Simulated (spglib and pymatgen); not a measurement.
Space group P6₃/mmc (No. 194); a = b = 6.250 Å, c = 5.885 Å, α = β = 90.00°, γ = 120.00°

```csv
atom,site,symmetry,x,y,z
Ce,2c,-6m2,0.3333,0.6667,0.2500
Ti,2a,-3m.,0.0000,0.0000,0.0000
Ge,6h,mm2,0.3958,0.1979,0.2500
```

The cell is strained by +2 % along [100]; perpendicular directions and fractional coordinates are kept.

Task: Which space group has the crystal after this change?

Result: Orthorhombic, point group mmm (order 8, from 24), Pearson symbol oS20. Geometry alone; nothing is said of energy. Sites in one of the equivalent settings:

Space group Cmcm (No. 63); a = 6.375 Å, b = 10.825 Å, c = 5.885 Å, α = β = γ = 90.00°

```csv
atom,site,symmetry,x,y,z
Ce,4c,m2m,0.0000,0.3333,0.2500
Ti,4a,2/m..,0.0000,0.0000,0.0000
Ge,4c,m2m,0.0000,0.1979,0.7500
Ge,8g,..m,0.2968,0.0989,0.2500
```

Coordinates from mp-1205531 of the Materials Project (computed, not measured). Worked out with spglib and pymatgen to 0.01 Å.
